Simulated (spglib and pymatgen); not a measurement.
Film: Rb3FeF6, Fm-3m (No. 225), a = b = c = 9.0635 Å, α = β = γ = 90.00°.

Substrate: InP, F-43m (No. 216), a = b = c = 5.9039 Å, α = β = γ = 90.00°; face (111).

### Question
How well do low-index faces of Rb3FeF6 match InP (111)? Give a small common cell within about 3 % in length and 1 % in angle.

### Answer
Several could match; the one computed here: lattice matching after Zur and McGill, cells up to 250 Å², about 3 % in length and 1 % in angle, strain as put on the film; geometry alone, chemistry at the interface ignored.

```csv
film face,film meshes,substrate meshes,area (Å²),side 1 (Å),side 2 (Å),angle (°),strain 1 (%),strain 2 (%)
(001),none,–,–,–,–,–,–,–
(110),4,15,226.4,12.52,19.13,70.9,-2.3,-0.5
(111),3,7,105.7,11.05,11.05,60.0,-0.5,-0.5
(211),none,–,–,–,–,–,–,–
```

InP: Structure: Materials Project mp-20351, relaxed with DFT.

Structure: Materials Project mp-1113833, relaxed with DFT. Worked out with spglib and pymatgen to 0.01 Å.
